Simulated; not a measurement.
CH4GeO, SMILES `[CH3][Ge][OH]` (lower singlet; C–Ge–O–H torsion 0°) (charge 0, multiplicity 1). This singlet lies 1.97 eV below the relaxed triplet at the level frozen-core CCSD(T)/cc-pVTZ // B3LYP-D3(BJ)/def2-TZVP.

Method: frozen-core CCSD(T)/cc-pVTZ // B3LYP-D3(BJ)/def2-TZVP.

Input for the program:
```yaml
crystal:
  periodic: [false, false, false]
  atoms:
    - { symbol: C, position_ang: [-0.880129, 0.03456, -0.307284] }
    - { symbol: Ge, position_ang: [0.552119, -1.368994, -0.0588] }
    - { symbol: O, position_ang: [1.979887, -0.267666, -0.141031] }
    - { symbol: H, position_ang: [-1.883925, -0.392358, -0.28909] }
    - { symbol: H, position_ang: [-0.806136, 0.784941, 0.486317] }
    - { symbol: H, position_ang: [-0.735906, 0.543776, -1.265634] }
    - { symbol: H, position_ang: [1.774084, 0.665737, -0.272495] }
basis:
  gaussian: { orbitals: cc-pVTZ }
correlation:
  method: ccsd_t
```

Output:

```
Functional definition: HF
941 factors; integrals over basis functions are off by at most 1.0e-3 eV
mean field evaluation 1: about -59602.9178 eV, gradient 4.4e1 eV
mean field evaluation 2: about -59602.9847 eV, gradient 4.4e1 eV
mean field evaluation 4: about -59606.9650 eV, gradient 4.0e0 eV
mean field evaluation 8: about -59607.0329 eV, gradient 3.1e-1 eV
mean field evaluation 16: about -59605.3553 eV, gradient 3.0e1 eV
mean field -59607.03412052 eV, -2190.5181008302 hartree, gradient 3.0e-6 eV, S^2 0.000000; 0 other end points of the search recorded, 0 dependent functions left out
11 core orbitals not correlated
reference -59607.03412052 eV, -2190.5181008302 hartree; 14, 14 occupied and 134, 134 virtual orbitals, 941 factors
second order -16.31081087 eV of doubles, -0.00000000 eV of singles
cycle   1  -16.34646713 eV  change   -3.6e-2 eV  update   1.0e-1
cycle   2  -16.80483728 eV  change   -4.6e-1 eV  update   3.4e-2
cycle   3  -16.92124478 eV  change   -1.2e-1 eV  update   2.0e-2
cycle   4  -16.90948033 eV  change    1.2e-2 eV  update   5.8e-3
cycle   5  -16.90749858 eV  change    2.0e-3 eV  update   3.1e-3
cycle   6  -16.90843039 eV  change   -9.3e-4 eV  update   1.1e-3
cycle   7  -16.90790601 eV  change    5.2e-4 eV  update   4.4e-4
cycle   8  -16.90791695 eV  change   -1.1e-5 eV  update   1.2e-4
cycle   9  -16.90799566 eV  change   -7.9e-5 eV  update   4.4e-5
cycle  10  -16.90798097 eV  change    1.5e-5 eV  update   1.5e-5
perturbative correction -0.70419226 eV, -0.0258785884 hartree
Total energy: -59624.64629375 eV, -2191.1653362584 hartree
```
